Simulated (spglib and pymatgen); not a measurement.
Space group I4/mcm (No. 140); a = 8.107 Å, b = 8.107 Å, c = 13.072 Å, α = 90.00°, β = 90.00°, γ = 90.00°

| atom | site | symmetry | x | y | z |
|---|---|---|---|---|---|
| Dy | 4c | 4/m.. | 0.0000 | 0.0000 | 0.0000 |
| Dy | 16l | ..m | 0.3457 | 0.1543 | 0.1395 |
| Bi | 4a | 422 | 0.0000 | 0.0000 | 0.2500 |
| Au | 8h | m.2m | 0.1380 | 0.3620 | 0.0000 |

### Question
Do the factor-group analysis of the Γ-point phonons.

### Answer
Point group 4/mmm, 16 atoms in the primitive cell, 48 modes. Γ = 3A1g + 3A2g + 2B1g + 3B2g + 5Eg + 2A1u + 5A2u + 3B1u + B2u + 8Eu. Acoustic: A2u + Eu. IR active: 4A2u + 7Eu. Raman active: 3A1g + 2B1g + 3B2g + 5Eg. Silent: 3A2g + 2A1u + 3B1u + B2u. (Labels as in phonopy's character tables, standard setting.)

The structure is the DFT-relaxed one (GGA, GGA+U or r2SCAN) of Materials Project entry mp-1181507. Worked out with spglib and pymatgen to 0.01 Å.
